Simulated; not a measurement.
## LiSnBr3 (model cell, started as cubic perovskite with Sn in the octahedra): a soft mode frozen in

Aim: this structure of LiSnBr3 (model cell, started as cubic perovskite with Sn in the octahedra) is to be tested for unstable modes, and one is followed downhill.

Program: an electronic-structure code. Level of theory: DFT PBEsol, scalar-relativistic, plane waves, PAW; PAW set soft_1. Results are calculated unless marked as measured.

The structure was built from a prototype and need not be the compound's stable phase.

In doubt: the program warns that the response may not be converged on this k-mesh (step 2), which bears on dielectric and field responses.

### 1. The structure

It takes space group Pm-3m (No. 221, cubic). Conventional cell: a = 5.712 Å, b = 5.712 Å, c = 5.712 Å, α = 90.00°, β = 90.00°, γ = 90.00°. Li has 12 Br at 4.04 Å nearest. Nearest to Sn lie 6 Br at 2.86 Å. Br has 2 Sn at 2.86 Å nearest. Farther neighbours and most contacts between anions are not listed.

### 2. Response at finite wavevector

The cell comes from relaxations at this level that are not shown. Stability and thermal properties need the whole zone. Linear response on a 2×2×2 q mesh gives force constants as far as a supercell of that size would.

The input, input.yaml:

```yaml
crystal:
  lattice:
    - [5.7117303292, 0.0, 0.0]
    - [0.0, 5.7117303292, 0.0]
    - [0.0, 0.0, 5.7117303292]
  atoms:
    - { symbol: Li, position: [0.0, 0.0, 0.0] }
    - { symbol: Sn, position: [0.5, 0.5, 0.5] }
    - { symbol: Br, position: [0.5, 0.5, 0.0] }
    - { symbol: Br, position: [0.5, 0.0, 0.5] }
    - { symbol: Br, position: [0.0, 0.5, 0.5] }
kpoints:
  mp_grid: { grid: [6, 6, 6] }
hamiltonian:
  xc: pbesol
  pseudopotentials: { kind: paw, paw: { folder: soft_1 }, xc_functional: pbe }
scf:
  occupations: { method: gaussian, width: 0.01 }
output:
  eigenvalues: true
phonons:
  method: dfpt
  qmesh: [2, 2, 2]
  temperatures: { t_max: 1000, t_step: 50 }
  qpath:
    path:
      - [[0.0, 0.0, 0.0], [0.0, 0.5, 0.0], [0.5, 0.5, 0.0], [0.0, 0.0, 0.0], [0.5, 0.5, 0.5], [0.0, 0.5, 0.0]]
      - [[0.5, 0.5, 0.5], [0.5, 0.5, 0.0]]
    npoints: 10
```

Run with:

```console
$ dft run input.yaml --threads 4 --pin off --max-ram 16384MiB --backend cpu --events-out ev --progress --plain --runs-dir out
```

Numbers of over 12 decimals in the logs are rounded to 6 here.

What it wrote:

```text
Engine: dft, aarch64-unknown-linux-gnu
Pseudopotentials: kind: paw
Pseudopotential: Li, paw, valence charge 3, recommended cutoff 420 eV (normal), soft_1/Li.paw
Pseudopotential: Sn, paw, valence charge 14, recommended cutoff 420 eV (normal), soft_1/Sn.paw
Pseudopotential: Br, paw, valence charge 7, recommended cutoff 420 eV (normal), soft_1/Br.paw
Functional definition: PBEsol
  exchange = pbesol_x
  correlation = pbesol_c
Crystal: 5 atoms, lattice volume = 186.339 Å³
Basis set: ecut = 420 eV, 3743 PW (Γ), exchange–correlation on 80×80×80 points (8 copies of the dense FFT grid, shifted against one another)
Bands: 24, of which v1, the nominal top of the filled ones, is band 19 counted from 1 (18 counted from 0)
Symmetry: 48 space group operations
k-points: 20 of 216
Non-local potential: Li, projectors of the file, l = 0: 3, l = 1: 2, l = 2: 1
Non-local potential: Sn, projectors of the file, l = 0: 2, l = 1: 2, l = 2: 2, l = 3: 1
Non-local potential: Br, projectors of the file, l = 0: 2, l = 1: 2, l = 2: 2
PAW form: soft (Blöchl's): semilocal exchange-correlation on the pseudo side does not see the compensation charge
PAW frozen core: Sn, regenerated for the run's functional, and the local potential with it (the file was generated under x = pbe(κ = 0.804, μ = 0.219515), c = pbe(β = 0.066725))
PAW frozen core: Br, regenerated for the run's functional, and the local potential with it (the file was generated under x = pbe(κ = 0.804, μ = 0.219515), c = pbe(β = 0.066725))
PAW one-centre angular grid: Li, 110 points (default); XC on 64 Gauss nodes
PAW one-centre angular grid: Sn, 590 points (default); XC on 64 Gauss nodes
PAW one-centre angular grid: Br, 110 points (default); XC on 64 Gauss nodes
Initial density: superposition of atomic densities (chi_scale 0.1, normalization cell), built separately for each of the 2 bonded fragments (scf.initial_density.interfragment_charge_transfer: auto; true builds it for the cell as a whole; a typed value also counts as a typed key of the start: scf.initial_density.chi_scale says what that changes, if anything)
Initial wavefunctions: pseudopotential atomic-orbital guess
Functional: x = pbesol(κ = 0.804, μ = 0.123457), c = pbesol(β = 0.046)
SCF iter   1: F=—  HF=-14366.970054 eV  |F-HF|=—  |Δ(HF+E_count)|=         —  Δρ=2.00e-2  dr2=2.01e0  ethr=3.10e-3  ⟨swp⟩=7.6  Hψ=2666  notcnv=0
preconditioner: auto → LDOS  [insulator: Δε(μ)=0.709 eV  Ē_g=6.717 eV  σ=0.010 eV  W_gap=0.67  n_scr=26 (ndim 8)  ℏωp=12.2 eV  f_vac=0.016  D(μ)=1.43/eV (n_scr^D=6)  ε∞_Penn≈4.3  β→1.0]
SCF iter   2: F=—  HF=-14366.158034 eV  |F-HF|=—  |Δ(HF+E_count)|=   8.12e-1  Δρ=1.14e-2  dr2=1.81e-1  ethr=3.10e-3  ⟨swp⟩=3.1  Hψ=1158  notcnv=0  defer=19
preconditioner: auto → Resta (q_TF=auto, 2.093 Å⁻¹)  ε∞=4.5  [insulator: Δε(μ)=0.134 eV  Ē_g=6.520 eV  σ=0.010 eV  W_gap=1.00  n_scr=26 (ndim 8)  ℏωp=12.2 eV  f_vac=0.221  D(μ)=0.00/eV (n_scr^D=0)  ε∞_Penn≈4.5  β→0.5]
SCF iter   3: F=—  HF=-14366.082191 eV  |F-HF|=—  |Δ(HF+E_count)|=   7.58e-2  Δρ=2.36e-3  dr2=1.41e-2  ethr=4.77e-4  ⟨swp⟩=3.2  Hψ=1131  notcnv=0  defer=19
SCF iter   4: F=—  HF=-14366.087113 eV  |F-HF|=—  |Δ(HF+E_count)|=   4.92e-3  Δρ=8.05e-4  dr2=1.36e-3  ethr=3.72e-5  ⟨swp⟩=2.4  Hψ=732  notcnv=0  defer=19
SCF iter   5: F=—  HF=-14366.088664 eV  |F-HF|=—  |Δ(HF+E_count)|=   1.55e-3  Δρ=1.57e-4  dr2=1.08e-4  ethr=3.57e-6  ⟨swp⟩=2.1  Hψ=757  notcnv=0  defer=19
SCF iter   6: F=—  HF=-14366.088704 eV  |F-HF|=—  |Δ(HF+E_count)|=   3.94e-5  Δρ=5.11e-5  dr2=1.09e-5  ethr=2.85e-7  ⟨swp⟩=3.0  Hψ=894  notcnv=0  defer=19
SCF iter   7: F=—  HF=-14366.088720 eV  |F-HF|=—  |Δ(HF+E_count)|=   1.61e-5  Δρ=1.46e-5  dr2=1.01e-6  ethr=2.88e-8  ⟨swp⟩=2.0  Hψ=677  notcnv=0  defer=19
SCF iter   8: F=—  HF=-14366.088721 eV  |F-HF|=—  |Δ(HF+E_count)|=   1.14e-6  Δρ=3.41e-6  dr2=4.18e-8  ethr=2.65e-9  ⟨swp⟩=2.5  Hψ=769  notcnv=0  defer=19
SCF iter   9: F=—  HF=-14366.088721 eV  |F-HF|=—  |Δ(HF+E_count)|=   1.36e-7  Δρ=4.46e-7  dr2=6.62e-10  ethr=1.10e-10  ⟨swp⟩=2.0  Hψ=716  notcnv=0  defer=19
SCF iter  10: F=-14366.088721 eV  HF=-14366.088721 eV  |F-HF|=5.82e-11  |Δ(HF+E_count)|=   1.40e-9  Δρ=6.13e-8  dr2=7.78e-12  ethr=1.00e-12  ⟨swp⟩=12.4  Hψ=3390  notcnv=0
SCF 1 converged in 10 iterations: F = -14366.088721 eV  dr2 = 7.78e-12
  greatest PAW one-centre occupation: 0.999 electrons in one spin orbital (limit 2), on the Li atom at site 0 (counted from 0), in its partial waves of l = 0
Initial density: read from a saved state, or passed on in memory by an earlier SCF of this step, an earlier step, the calling program or the single point that the run made first
[...]
eigensolver tolerance schedule: the retry pair's looser diagonalisation over-reported the residual by 149098.64 of it (diagonalisation noise at an unbounded share of the residual, at the tolerance the schedule requests for it); recorded, not acted on — ethr = c·dr2/N_el stays at c = 1.0e-1
preconditioner: auto → Resta (q_TF=auto, 2.093 Å⁻¹)  ε∞=4.4  [insulator: Δε(μ)=0.105 eV  Ē_g=6.592 eV  σ=0.010 eV  W_gap=1.00  n_scr=26 (ndim 8)  ℏωp=12.2 eV  f_vac=0.203  D(μ)=0.00/eV (n_scr^D=0)  ε∞_Penn≈4.4]
[...]
SCF 2 converged in 4 iterations: F = -14366.088721 eV  dr2 = 6.28e-12
k-points: 40 of 216 (irreducible under 8 space group operations, time reversal used)
[...]
eigensolver tolerance schedule: the retry pair's looser diagonalisation over-reported the residual by 127073.44 of it (diagonalisation noise at an unbounded share of the residual, at the tolerance the schedule requests for it); recorded, not acted on — ethr = c·dr2/N_el stays at c = 1.0e-1
preconditioner: auto → Resta (q_TF=auto, 2.093 Å⁻¹)  ε∞=4.4  [insulator: Δε(μ)=0.105 eV  Ē_g=6.593 eV  n_scr=26 (ndim 8)  ℏωp=12.2 eV  f_vac=0.203  ε∞_Penn≈4.4]
SCF iter   2: F=—  HF=-14366.088721 eV  |F-HF|=—  |Δ(HF+E_count)|=   1.21e-6  Δρ=3.89e-7  dr2=2.36e-10  ethr=1.18e-12  ⟨swp⟩=4.7  Hψ=2942  notcnv=0  defer=114
SCF iter   3: F=-14366.088721 eV  HF=-14366.088721 eV  |F-HF|=5.64e-11  |Δ(HF+E_count)|=  5.46e-11  Δρ=2.59e-7  dr2=9.37e-11  ethr=1.00e-12  ⟨swp⟩=8.4  Hψ=4109  notcnv=0
SCF 3 converged in 3 iterations: F = -14366.088721 eV  dr2 = 9.37e-11
NSCF: frozen V_eff on 6 k-points
DFPT response loops at Γ: preconditioner auto → none (the input reference at scf.mixing.eps_inf says where Resta's filter doesn't serve); β = 0.50; Broyden in place of MSR1
k-points: 196 of 1728 (irreducible under 8 space group operations, time reversal used)
iter 1 solved again at ethr=5.47e-7 eV; its pass at ethr=3.10e-3 eV (dr2=2.08e-4 eV) is discarded
[...]
NSCF: frozen V_eff on 20 k-points
NSCF: frozen V_eff on 64 k-points
DFPT response loops at q = (0, 0, 0) (fractional): mixed as the last ones told, above
NSCF: frozen V_eff on 128 k-points
DFPT response loops at q = (0, 0, -0.5) (fractional): mixed as the last ones told, above
NSCF: frozen V_eff on 128 k-points
DFPT response loops at q = (0, -0.5, -0.5) (fractional): mixed as the last ones told, above
NSCF: frozen V_eff on 128 k-points
DFPT response loops at q = (-0.5, -0.5, -0.5) (fractional): mixed as the last ones told, above
SCF converged after 10 iterations
Free energy (F): -14366.088721 eV
Harris-Foulkes:  -14366.088721 eV  (|F-HF|=5.82e-11)
Internal energy: -14366.088721 eV  (E = F + TS)
E sigma→0 (E₀):  -14366.088721 eV
Fermi energy:    3.879328 eV
--- Per-component energies (eV) ---
  E_band       = -362.023202
  E_kinetic    = 575.120730
  E_local      = -2872.172427  (includes V_loc(G=0)·N_el)
  E_nonlocal   = 283.481466
  E_hartree    = 1210.947952
  E_xc         = -717.137007
  E_vxc        = -417.219449  (∫ρ·V_xc dr)
  E_paw        = -11123.543568  (= ΣΔE_a)
  E_vpaw       = -353.130063  (= ΣTr[D̂ρ^β])
  E_aug_tail   = 0.000542  (compensation charges beyond the density's cutoff)
  E_ewald      = -1723.348060
  E_core_change = 0.561652  (= ΣΔE_core)
  E_smearing   = -0.000000  (= −TS)
  E_closure    = 0.000000  (closes the sum)
  Σ components = -14366.088721   (vs F -14366.088721, Δ=0.00e0)
--- Band table (eV; the first three rows and the last of 20) ---
  k-point 0: bands = [... 15 lower, 0.2933, 0.3337, 0.3337, 0.3337, 3.9637, 7.9577, 7.9577, 7.9828, ... 1 higher]
  k-point 1: bands = [... 15 lower, 0.2611, 0.3235, 0.3235, 0.3859, 4.1886, 7.1768, 7.6061, 7.6061, ... 1 higher]
  k-point 2: bands = [... 15 lower, 0.1988, 0.3307, 0.3307, 0.9031, 4.7527, 5.9794, 6.3855, 7.3598, ... 1 higher]
  k-point 19: bands = [... 15 lower, 0.8534, 0.8534, 0.8534, 3.8272, 3.9324, 3.9324, 3.9324, 4.7199, ... 1 higher]
--- Phonons (Γ-DFPT): 4 representative perturbations + reference (Σ response iterations 12) ---
  ASR residual: 3.220e-5 → 0.000e0 eV/Å²; symmetrization residual: 1.798e-6 eV/Å²
  ASR residual per site (eV/Å²): 2.36e-5 1.18e-5 3.22e-5 3.22e-5 3.22e-5
  Γ frequencies (cm⁻¹): -163.18 -163.18 -163.18 -29.91 -29.91 -29.91 0.00 0.00 0.00 8.92 8.92 8.92 84.79 84.79 84.79
  Unit cell's response to a homogeneous field, on a k mesh of 12×12×12: 1 representative field direction (Σ response iterations 9)
  ε∞ (high-frequency dielectric tensor):
        9.575383    -0.000000     0.000000
       -0.000000     9.575383     0.000000
        0.000000     0.000000     9.575383
  ε⁰ (static dielectric tensor): not given — the deck does not say what the cell's rigid motions are, and on a molecule in a box or a wire the rigid rotations would enter the sum over the modes at Γ. For a crystal or a slab, whose only rigid motions are the translations, set phonons.rigid_motions: translations.
  Born effective charges Z* (e; rows j = field, columns β = displacement):
    site 0:
         1.39271    0.00000   -0.00000
        -0.00000    1.39271    0.00000
         0.00000    0.00000    1.39271
    site 1:
         5.14921    0.00000    0.00000
        -0.00000    5.14921    0.00000
        -0.00000    0.00000    5.14921
    site 2:
        -0.37612   -0.00000    0.00000
         0.00000   -0.37612    0.00000
        -0.00000    0.00000   -5.78968
    site 3:
        -0.37612    0.00000    0.00000
        -0.00000   -5.78968    0.00000
         0.00000    0.00000   -0.37612
    site 4:
        -5.78968   -0.00000   -0.00000
         0.00000   -0.37612    0.00000
         0.00000    0.00000   -0.37612
  Z* charge neutrality: 4.806e-6 e pre-enforcement
  k-mesh period / interband length: 68.5 Å / 9.40 Å = 7.29 at k = (-0.5000, -0.5000, -0.5000), direct gap 0.108 eV — UNDER 14: by this measure the k-mesh is too coarse for the response
  optical modes at Γ without the LO–TO term, one row a degenerate level:
      ω (cm⁻¹)  modes    IR ((D/Å)²/amu)
       -163.18      3            18.3587
        -29.91      3             0.0000
          8.92      3             4.7349
         84.79      3            40.9896
  optical modes at Γ + LO–TO along q̂ = [1.0000, 0.0000, 0.0000]:
      ω (cm⁻¹)  modes    IR ((D/Å)²/amu)
       -163.18      2            12.2391
       -148.90      1             2.1400
        -29.91      3             0.0000
          8.92      2             3.1566
         25.75      1             0.1408
         84.79      2            27.3264
        166.38      1            19.0802
  optical modes at Γ + LO–TO along q̂ = [0.0000, 1.0000, 0.0000]:
      ω (cm⁻¹)  modes    IR ((D/Å)²/amu)
       -163.18      2            12.2391
       -148.90      1             2.1400
        -29.91      3             0.0000
          8.92      2             3.1566
         25.75      1             0.1408
         84.79      2            27.3264
        166.38      1            19.0802
  optical modes at Γ + LO–TO along q̂ = [0.0000, 0.0000, 1.0000]:
      ω (cm⁻¹)  modes    IR ((D/Å)²/amu)
       -163.18      2            12.2391
       -148.90      1             2.1400
        -29.91      3             0.0000
          8.92      2             3.1566
         25.75      1             0.1408
         84.79      2            27.3264
        166.38      1            19.0802
--- Phonons (arbitrary-q DFPT): 4 irreducible q on the 2×2×2 mesh ---
  q = [0.0000, 0.0000, 0.0000] (star 1, of the zone-centre solve; hermiticity 2.17e-6, symmetrization 6.41e-12): -163.18 -163.18 -163.18 -29.91 -29.91 -29.91 -0.00 0.00 0.00 8.92 8.92 8.92 84.79 84.79 84.79
  q = [0.0000, 0.0000, -0.5000] (star 3, 9 solved perturbations in 504 linear systems a pass and spin channel, the states on 64 of 216 k-point pairs; hermiticity 3.02e-7, symmetrization 2.08e-8): -155.88 -155.88 -28.93 -28.93 -13.46 29.57 30.16 30.16 37.62 37.62 38.84 91.25 91.25 128.90 165.40
  q = [0.0000, -0.5000, -0.5000] (star 3, 9 solved perturbations in 504 linear systems a pass and spin channel, the states on 64 of 216 k-point pairs; hermiticity 4.45e-7, symmetrization 3.17e-9): -147.42 -142.37 -142.37 -49.26 -10.43 -10.43 36.27 43.24 43.24 54.41 93.96 137.48 137.48 148.44 162.93
  q = [-0.5000, -0.5000, -0.5000] (star 1, 4 solved perturbations in 184 linear systems a pass and spin channel, the states on 64 of 216 k-point pairs; hermiticity 1.47e-7, symmetrization 1.38e-8): -160.16 -160.16 -160.16 -49.33 -49.33 -49.33 70.22 70.22 70.22 128.58 128.58 128.58 148.16 148.16 165.90
  sum rule: each row above includes the acoustic sum rule's correction from the zone centre's row sums; it moved no ω² by more than (0.96 cm⁻¹)²
  mesh force constants: q→R imaginary residual 5.86e-18; ASR residual 3.220e-5 → 0.000e0 eV/Å²; symmetrization residual 4.441e-15 eV/Å²
  interpolated dispersion: 63 rows × 15 modes
  density of states and harmonic sums: on the 12×12×12 q-mesh, interpolated from the force constants of a 2×2×2 supercell (with the dipole–dipole term)
  largest difference from the sums on the solved wave vectors: F 5.91e-2 eV, S 6.90e-5 and C_V 1.23e-5 eV/K
  zero-point energy: 0.048960 eV/cell   skipped modes (ω ≤ 0): 495, of them read as no rigid motion or as one in doubt: 492 (5.887e0 modes/cell left out, lowest -163.18 cm⁻¹)   left out of the sums: 3.93e-1 of the cell's modes: C_V's classical limit lies that fraction below 3 k_B per atom; for a crystal, a wire or a layer, F and S can be off by more, and a phonons.interpolated_qmesh denser along its periods is the remedy for the sampling
```

The job ended after 3.2 min (4 threads of Arm Neoverse V2, shared host; peak memory 3.2 GiB; 12 min of CPU time).

In the SCF lines HF is the Harris–Foulkes energy and dr2 the Hartree energy of the density residual, in eV; the loop may stop once dr2 is under the threshold and the program's other checks hold. Hψ counts applications of the Hamiltonian.

Numbers from this step:

| Item | Value |
| --- | --- |
| gap on the k-mesh | 0.1052 eV |
| volume per atom | 37.27 Å³ |
| sum-rule residual before enforcement | 3.22e-5 eV/Å² |
| lowest frequency on the path | -163.2 cm⁻¹ |
| point group | m-3m |
| highest frequency on the path or at a solved wavevector | 168.3 cm⁻¹ |
| highest optical mode at the zone centre (no LO-TO term) | 84.79 cm⁻¹ |
| lowest optical zone-centre mode | -163.2 cm⁻¹ |
| lowest mode on the q mesh (acoustic modes at Γ apart) | -163.2 cm⁻¹ |

Frequencies (cm⁻¹) solved at each irreducible wavevector; negative means imaginary. Frequencies by wavevector, by row:

| q in reciprocal lattice units | star | mode 1 | mode 2 | mode 3 | mode 4 | mode 13 | mode 14 | mode 15 |
| --- | --- | --- | --- | --- | --- | --- | --- | --- |
| 0 0 0 | 1 | -163.2 | -163.2 | -163.2 | -29.9 | 84.8 | 84.8 | 84.8 |
| 0 0 -0.5 | 3 | -155.9 | -155.9 | -28.9 | -28.9 | 91.2 | 128.9 | 165.4 |
| 0 -0.5 -0.5 | 3 | -147.4 | -142.4 | -142.4 | -49.3 | 137.5 | 148.4 | 162.9 |
| -0.5 -0.5 -0.5 | 1 | -160.2 | -160.2 | -160.2 | -49.3 | 148.2 | 148.2 | 165.9 |

Interpolated from a 2×2×2 q mesh, with the LO-TO term (at Γ the limit along the path; where Γ stands inside the path, tables give the limit on arrival). The phonon branches at the labelled points (cm⁻¹):

| point | branch 1 | branch 2 | branch 3 | branch 4 | branch 12 | branch 13 | branch 14 | branch 15 |
| --- | --- | --- | --- | --- | --- | --- | --- | --- |
| Γ | -163 | -163 | -149 | -30 | 26 | 85 | 85 | 166 |
| halfway | -160 | -160 | -106 | -27 | 88 | 88 | 88 | 168 |
| X | -156 | -156 | -29 | -29 | 91 | 91 | 129 | 165 |
| halfway | -152 | -149 | -105 | -41 | 101 | 127 | 133 | 164 |
| M | -147 | -142 | -142 | -49 | 138 | 138 | 148 | 163 |
| halfway | -156 | -139 | -124 | -37 | 90 | 98 | 115 | 165 |
| Γ | -163 | -163 | -149 | -30 | 26 | 85 | 85 | 166 |
| halfway | -146 | -146 | -134 | -39 | 97 | 117 | 117 | 161 |
| R | -160 | -160 | -160 | -49 | 129 | 148 | 148 | 166 |
| halfway | -153 | -150 | -130 | -43 | 120 | 131 | 132 | 163 |
| X | -156 | -156 | -29 | -29 | 91 | 91 | 129 | 165 |
| jump to R | -160 | -160 | -160 | -49 | 129 | 148 | 148 | 166 |
| halfway | -154 | -151 | -151 | -49 | 133 | 133 | 148 | 164 |
| M | -147 | -142 | -142 | -49 | 138 | 138 | 148 | 163 |

Symmetry leaves 4 wavevectors to solve. The lowest mode among them, the acoustic zeros apart, lies at Γ and is imaginary, 163.2i cm⁻¹, so the energy falls along it.

### 3. The mode frozen in, largest atomic shift 0 Å

The mode followed lies at q = (-0.5, -0.5, -0.5) with frequency 160.2i cm⁻¹ and is 3-fold degenerate, one of the unstable modes though not the softest. At small amplitude the distorted cell has space group no. 139 by a symmetry search on the positions. The undistorted cell that holds it gives the zero of energy on the same k mesh.

System of this step: LiSnBr3 (model cell, started as cubic perovskite with Sn in the octahedra). The structure is cubic, space group Pm-3m (No. 221). Conventional cell: a = 5.712 Å, b = 5.712 Å, c = 5.712 Å, α = 90.00°, β = 90.00°, γ = 90.00°. Nearest to Li lie 12 Br at 4.04 Å. Nearest to Sn lie 6 Br at 2.86 Å. Nearest to Br lie 2 Sn at 2.86 Å. Farther neighbours and most contacts between anions are not listed.

input.yaml, the sections that differ from step 2:

```yaml
crystal:
  lattice:
    - [5.7117303292, 5.7117303292, 0.0]
    - [5.7117303292, 0.0, 5.7117303292]
    - [5.7117303292, 0.0, -5.7117303292]
  atoms:
    - { symbol: Li, position: [0.0, 0.0, 0.0] }
    - { symbol: Li, position: [0.0, 0.5, 0.5] }
    - { symbol: Sn, position: [0.5, 0.25, 0.75] }
    - { symbol: Sn, position: [0.5, 0.75, 0.25] }
    - { symbol: Br, position: [0.5, 0.0, 0.0] }
    - { symbol: Br, position: [0.5, 0.5, 0.5] }
    - { symbol: Br, position: [0.0, 0.5, 0.0] }
    - { symbol: Br, position: [0.0, 0.0, 0.5] }
    - { symbol: Br, position: [0.5, 0.0, 0.5] }
    - { symbol: Br, position: [0.5, 0.5, 0.0] }
output:
  forces: true
  stress: true
  eigenvalues: true
# kpoints, hamiltonian, scf: as in step 2
# phonons: removed
```

What it wrote:

```text
[...]
Crystal: 10 atoms, lattice volume = 372.677 Å³
Basis set: ecut = 420 eV, 7391 PW (Γ), exchange–correlation on 108×108×108 points (8 copies of the dense FFT grid, shifted against one another)
Bands: 48, of which v1, the nominal top of the filled ones, is band 38 counted from 1 (37 counted from 0)
Symmetry: 96 space group operations
[...]
k-points: 16 of 216
[...]
k-point 0: bands = [... 34 lower, 0.8506, 0.8506, 0.8506, 3.8272, 3.9348, 3.9348, 3.9348, 3.9632, ... 5 higher]
  k-point 1: bands = [... 34 lower, 0.7713, 0.7713, 0.8085, 2.8859, 4.1331, 4.2966, 4.2966, 4.8301, ... 5 higher]
  k-point 2: bands = [... 34 lower, 0.6415, 0.6415, 0.6974, 1.9055, 4.5679, 5.0940, 5.1586, 5.1586, ... 5 higher]
  k-point 15: bands = [... 34 lower, 0.4279, 0.7216, 1.6601, 2.1224, 4.6313, 4.8506, 5.4101, 5.4895, ... 5 higher]
[key lines of the parts left out:]
SCF converged after 8 iterations
Free energy (F): -28732.201229 eV
Fermi energy:    3.880519 eV
P = ⅓ Tr σ = -0.0601 GPa (-0.601 kbar)
```

Wall time 4.4 s (4 threads); peak memory 0.88 GiB; 16 s of CPU time.

This step gave:

```yaml
pressure: -0.06014 GPa
gap_on_the_k_mesh: 0.1076 eV
energy_from_the_undistorted_cell: 0 meV/atom
```

The run ends at a pressure of -0.06 GPa.

(Part 1 of 3 ends here.)

[Logs are printed without paths, hosts, clocks, repeated set-up lines and the standing remarks that a program may print on its own settings, such as how far it seeks lower states.]

[Hosts, paths, dates, database ids (printed as entryN), source tags and the programs' standing remarks are cut or masked in the printed files.]
